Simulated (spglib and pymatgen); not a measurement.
Space group I4/mcm (No. 140); a = 7.759 Å, b = 7.759 Å, c = 13.408 Å, α = 90.00°, β = 90.00°, γ = 90.00°

```csv
atom,site,symmetry,x,y,z
Ba,4a,422,0.0000,0.0000,0.2500
Ce,8h,m.2m,0.3380,0.1620,0.0000
Co,4b,-42m,0.0000,0.5000,0.2500
S,16l,..m,0.1453,0.3547,0.1340
S,4c,4/m..,0.0000,0.0000,0.0000
```

**Question.** Expand the sites to the full conventional cell.

**Answer.** 36 atoms, in fractional coordinates:

| atom | x | y | z |
|---|---|---|---|
| Ba | 0.0000 | 0.0000 | 0.2500 |
| Ba | 0.0000 | 0.0000 | 0.7500 |
| Ba | 0.5000 | 0.5000 | 0.2500 |
| Ba | 0.5000 | 0.5000 | 0.7500 |
| Ce | 0.1620 | 0.3380 | 0.5000 |
| Ce | 0.1620 | 0.6620 | 0.0000 |
| Ce | 0.3380 | 0.1620 | 0.0000 |
| Ce | 0.3380 | 0.8380 | 0.5000 |
| Ce | 0.6620 | 0.1620 | 0.5000 |
| Ce | 0.6620 | 0.8380 | 0.0000 |
| Ce | 0.8380 | 0.3380 | 0.0000 |
| Ce | 0.8380 | 0.6620 | 0.5000 |
| Co | 0.0000 | 0.5000 | 0.2500 |
| Co | 0.0000 | 0.5000 | 0.7500 |
| Co | 0.5000 | 0.0000 | 0.2500 |
| Co | 0.5000 | 0.0000 | 0.7500 |
| S | 0.1453 | 0.3547 | 0.1340 |
| S | 0.1453 | 0.3547 | 0.8660 |
| S | 0.1453 | 0.6453 | 0.3660 |
| S | 0.1453 | 0.6453 | 0.6340 |
| S | 0.3547 | 0.1453 | 0.3660 |
| S | 0.3547 | 0.1453 | 0.6340 |
| S | 0.3547 | 0.8547 | 0.1340 |
| S | 0.3547 | 0.8547 | 0.8660 |
| S | 0.6453 | 0.1453 | 0.1340 |
| S | 0.6453 | 0.1453 | 0.8660 |
| S | 0.6453 | 0.8547 | 0.3660 |
| S | 0.6453 | 0.8547 | 0.6340 |
| S | 0.8547 | 0.3547 | 0.3660 |
| S | 0.8547 | 0.3547 | 0.6340 |
| S | 0.8547 | 0.6453 | 0.1340 |
| S | 0.8547 | 0.6453 | 0.8660 |
| S | 0.0000 | 0.0000 | 0.0000 |
| S | 0.0000 | 0.0000 | 0.5000 |
| S | 0.5000 | 0.5000 | 0.0000 |
| S | 0.5000 | 0.5000 | 0.5000 |

Coordinates from mp-22288 of the Materials Project (computed, not measured). Worked out with spglib and pymatgen to 0.01 Å.
